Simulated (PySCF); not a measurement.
Gas-phase reaction: Cs + F ⇌ CsF

Computed with PySCF and rigid-rotor harmonic-oscillator thermochemistry at 1 bar. The comparison is the NASA 1993 polynomial table, which mixes measured and estimated data. † marks an energy on the PBE0/def2-TZVP geometry and frequencies. CCSD(T) freezes the core. Open shells (unrestricted): Cs (multiplicity 2), F (multiplicity 2, electronic degeneracy 6); the rest are closed-shell singlets. Spin-orbit splitting is ignored; it lowers the true energy and changes the entropy of F. Cs: scalar-relativistic def2 core potential, no spin-orbit coupling. For this reaction the table lies outside the span of B3LYP, CCSD(T), M06-2X, MP2, PBE0, r2SCAN, ωB97M-V, ωB97X-V in their largest bases here; which side is off was not settled. CCSD(T) isn't extrapolated to the basis-set limit; its ΔH°(298 K) is -403.6 kJ in def2-SVP and -465.0 kJ in def2-TZVPP. The harmonic model lacks anharmonicity and excited electronic states, which grow with temperature; levels with a mode under 35 cm⁻¹ are left out. The table's entry may be an old estimate for CsF (not checked at source).

log10 K (1 bar standard state):

| T (K) | table | BLYP/def2-TZVP† | CCSD(T)/def2-SVP† | CCSD(T)/def2-TZVPP† | HF/def2-TZVP† |
|---|---|---|---|---|---|
| 500 | 48.7 | 47.3 | 37.3 | 43.7 | 26.0 |
| 1000 | 21.8 | 21.1 | 16.1 | 19.3 | 10.5 |
| 1400 | 14.1 | 13.6 | 10.0 | 12.3 | 6.0 |
| 1600 | 11.7 | 11.2 | 8.1 | 10.1 | 4.6 |
| 1800 | 9.8 | 9.4 | 6.6 | 8.4 | 3.5 |
Ten kJ in ΔG° is worth 1.04 decades in K at 500 K and 0.29 at 1800 K.
